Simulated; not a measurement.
A run for the program: R-PBE0/def2-TZVPP on C4H11N (SMILES CCCCN).

Input for the program:
```yaml
crystal:
  periodic: [false, false, false]
  atoms:
    - {symbol: C, position_ang: [-2.24161877, -0.53080516, 0.01417342]}
    - {symbol: C, position_ang: [-0.86245343, -0.15577713, -0.51966369]}
    - {symbol: C, position_ang: [0.06078132, 0.39939902, 0.56211847]}
    - {symbol: C, position_ang: [1.46469911, 0.73391662, 0.06791617]}
    - {symbol: N, position_ang: [2.16813418, -0.47271684, -0.37626887]}
    - {symbol: H, position_ang: [-2.16781282, -1.30361086, 0.78362279]}
    - {symbol: H, position_ang: [-2.88627432, -0.91420537, -0.77900639]}
    - {symbol: H, position_ang: [-2.74260866, 0.33152360, 0.46197686]}
    - {symbol: H, position_ang: [-0.38757441, -1.02421790, -0.97950863]}
    - {symbol: H, position_ang: [-0.96675550, 0.59194123, -1.31323246]}
    - {symbol: H, position_ang: [-0.38150489, 1.30253777, 0.99546172]}
    - {symbol: H, position_ang: [0.13657193, -0.32378893, 1.38385219]}
    - {symbol: H, position_ang: [1.39237466, 1.40905188, -0.78982738]}
    - {symbol: H, position_ang: [1.99978317, 1.28170541, 0.85733440]}
    - {symbol: H, position_ang: [2.34745768, -1.08511949, 0.41199458]}
    - {symbol: H, position_ang: [3.06680075, -0.23983389, -0.78094315]}
basis:
  gaussian:
    orbitals: def2-TZVPP
hamiltonian:
  xc: {name: PBE0}
scf: {lower_state_search: off}
```

The head of its log:

```
WARN dft: RAYON_NUM_THREADS=2 ignored (pool sized by the plan → 2); use --threads N
Functional definition: PBE0
these checks for a lower state are left out or cut short: stability, starts, cluster_reference, orbital_swaps, neighbouring_geometries, increment
integrals: 0.25 GiB planned
1524 factors; their error is unknown
mean field: 2.30 GiB planned
mean field evaluation 1: about -5799.7532 eV, gradient 7.7e1 eV
mean field evaluation 2: about -5791.1057 eV, gradient 9.6e1 eV
```

Question: Give the final energy of this run.

Answer: -213.6190 hartree.
